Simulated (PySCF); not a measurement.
**A small calculation by hand: oscillator strength and radiative lifetime**

C3H4O2, SMILES O/C=C\C=O.

Geometry optimised at ωB97X-D3(BJ)/def2-SVP. Other conformers were not sampled.

TDDFT-PBE0/def2-SVPD run with PySCF 2.14.0 puts the first singlet state with f over 0.02 at 5.15 eV (vertical), with the transition dipole (-0.002, -1.305, 0.000) in atomic units.

Question: Find the oscillator strength, the wavelength and the radiative lifetime that this transition would have in vacuum if emission retraced absorption.

Answer: 
|μ|² = 1.7030 au, so |μ| = 3.32 D. ΔE = 5.15/27.211 = 0.1893 hartree. f = (2/3) ΔE |μ|² = 0.215 (the program prints 0.215).
λ = 1239.84/5.15 = 241 nm; ν = 41538 cm⁻¹.
Einstein's coefficient A = 0.6670 ν² f s⁻¹ (ν in cm⁻¹) = 2.5e8 s⁻¹, so τ = 1/A = 4.0 ns. This state is S2; the lower singlet has f = 0.001. The figure is the radiative limit of this one transition; relaxation, internal conversion, crossing to triplets and a medium change what is measured.
